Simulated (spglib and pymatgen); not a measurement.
Space group C2/m (No. 12); a = 10.3351 Å, b = 16.6340 Å, c = 9.5608 Å, α = γ = 90.00°, β = 115.78°

| atom | site | symmetry | x | y | z |
|---|---|---|---|---|---|
| Ta | 4i | m | 0.3873 | 0.0000 | 0.1306 |
| Ta | 8j | 1 | 0.1326 | 0.4136 | 0.1400 |
| Tl | 8j | 1 | 0.1102 | 0.1596 | 0.3266 |
| Cl | 4g | 2 | 0.0000 | 0.2925 | 0.0000 |
| Cl | 8j | 1 | 0.3046 | 0.3026 | 0.3224 |
| Cl | 8j | 1 | 0.2929 | 0.3956 | 0.0113 |
| Cl | 4i | m | 0.2440 | 0.0000 | 0.2942 |
| Cl | 4i | m | 0.1799 | 0.0000 | 0.6656 |
| Cl | 8j | 1 | 0.0242 | 0.3957 | 0.3216 |

Task: Describe the stacking of atomic layers parallel to (010) and the surface mesh of an ideal cut.

Result: Surface mesh 9.561 Å × 10.335 Å, angle 115.8°, area 88.98 Å². The stacking repeats (up to a lateral shift) every 8.317 Å. Layers (atoms within 0.1 Å grouped), per mesh:

```json
[
 {"layer": "1", "height (Å)": "0.00", "atoms": "Cl4 Ta2", "gap to next (Å)": "1.44"},
 {"layer": "2", "height (Å)": "1.44", "atoms": "Ta2", "gap to next (Å)": "0.30"},
 {"layer": "3", "height (Å)": "1.74", "atoms": "Cl4", "gap to next (Å)": "0.92"},
 {"layer": "4", "height (Å)": "2.65", "atoms": "Tl2", "gap to next (Å)": "0.63"},
 {"layer": "5", "height (Å)": "3.28", "atoms": "Cl2", "gap to next (Å)": "0.17"},
 {"layer": "6", "height (Å)": "3.45", "atoms": "Cl", "gap to next (Å)": "1.41"},
 {"layer": "7", "height (Å)": "4.87", "atoms": "Cl", "gap to next (Å)": "0.17"},
 {"layer": "8", "height (Å)": "5.03", "atoms": "Cl2", "gap to next (Å)": "0.63"},
 {"layer": "9", "height (Å)": "5.66", "atoms": "Tl2", "gap to next (Å)": "0.92"},
 {"layer": "10", "height (Å)": "6.58", "atoms": "Cl4", "gap to next (Å)": "0.30"},
 {"layer": "11", "height (Å)": "6.88", "atoms": "Ta2", "gap to next (Å)": "1.44"}
]
```

Structure: Materials Project mp-1208444, relaxed with DFT. (spglib and pymatgen; tolerance 0.01 Å.)
